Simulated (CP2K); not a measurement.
CP2K 2026.2, DFT, PBE, Gaussian and plane waves, DZVP-MOLOPT bases, GTH-PBE potentials, spin-polarised: MoS2, long cell, atoms displaced (from the phase in space group 187, mp-1023924) (S4Mo2), 6 atoms, spin-polarised from a ferromagnetic start, ending non-magnetic. Basis and mesh were picked for this test and aren't claimed converged.

* **cell**: 3.18, 3.18, 34.67 Å; 90, 90, 120°
* **distance to the nearest atom**: 2.31 to 2.41 Å
* **task**: scf
* **basis**: S=DZVP-MOLOPT-SR-GTH-q6 Mo=DZVP-MOLOPT-SR-GTH-q14
* **GLOBAL/RUN_TYPE**: ENERGY_FORCE
* **GLOBAL/PRINT_LEVEL**: LOW
* **QS/METHOD**: GPW
* **QS/EPS_DEFAULT**: 1e-12
* **MGRID/CUTOFF**: 400 Ry
* **UKS**: T
* **MULTIPLICITY**: 5
* **SCF/SCF_GUESS**: ATOMIC
* **SCF/EPS_SCF**: 1e-06
* **SCF/MAX_SCF**: 150
* **SCF/DIAGONALIZATION/ALGORITHM**: STANDARD
* **SCF/MIXING/METHOD**: BROYDEN_MIXING
* **SCF/MIXING/ALPHA**: 0.4
* **SCF/MIXING/NBUFFER**: 8
* **SCF/ADDED_MOS**: 10
* **SCF/SMEAR/METHOD**: FERMI_DIRAC
* **SCF/SMEAR/ELECTRONIC_TEMPERATURE**: [K] 300
* **KPOINTS/SCHEME**: MONKHORST-PACK 8 8 1
* **KPOINTS/GAMMA_CENTERED**: T
* **GLOBAL/PREFERRED_DIAG_LIBRARY**: ELPA (default)
* **SCF/MIXING/BETA**: 0.5 (default)
* **MGRID/NGRIDS**: 4 (default)
* **basis functions**: 104

```xyz
6
Lattice="3.1841 0.0000 0.0000 -1.5921 2.7575 0.0000 0.0000 0.0000 34.6692" Properties=species:S:1:pos:R:3 pbc="T T T"
S     -0.0035     1.8015     1.5658
S      0.0054     1.8384    15.8243
S      0.0191     1.9276    18.8753
S     -0.0509     1.8139    33.1117
Mo     0.0516     0.0003     0.0658
Mo    -0.0013     0.0208    17.2541
```
Starting moments (μB, in the order of the record's atoms S S S S Mo Mo): 0.0 0.0 0.0 0.0 2.0 2.0.

Along one axis the cell has an empty gap of 14 Å between atomic planes.

Yardstick: the run with MGRID/REL_CUTOFF = 60 Ry, which is not proven converged either. One run each, on a shared machine, so no times are given.

Settings tried, all else as in the reference:
- MGRID/REL_CUTOFF = 40 Ry
- MGRID/REL_CUTOFF = 50 Ry
- MGRID/REL_CUTOFF = 20 Ry
- MGRID/REL_CUTOFF = 30 Ry

Task: Which settings reproduce the reference to 1.0 meV/atom in energy, 10 meV/Å in forces (largest component), 0.020 μB in site moments?

Result: Within it: MGRID/REL_CUTOFF = 50 Ry; MGRID/REL_CUTOFF = 40 Ry. Outside: MGRID/REL_CUTOFF = 30 Ry; MGRID/REL_CUTOFF = 20 Ry.

```csv
setting,SCF iterations,energy against the reference,difference in forces (largest component),difference in site moments
the reference,27,—,—,—
MGRID/REL_CUTOFF = 50 Ry,27,under 0.001 meV/atom,0.049 meV/Å,equal as printed
MGRID/REL_CUTOFF = 40 Ry,27,under 0.001 meV/atom,0.22 meV/Å,under 0.001 μB
MGRID/REL_CUTOFF = 30 Ry,26,−0.092 meV/atom,19 meV/Å,under 0.001 μB
MGRID/REL_CUTOFF = 20 Ry,26,+2.9 meV/atom,400 meV/Å,under 0.001 μB
```

Total energies are compared; such shifts often cancel in part in energy differences. The tolerance is a choice made for this comparison.
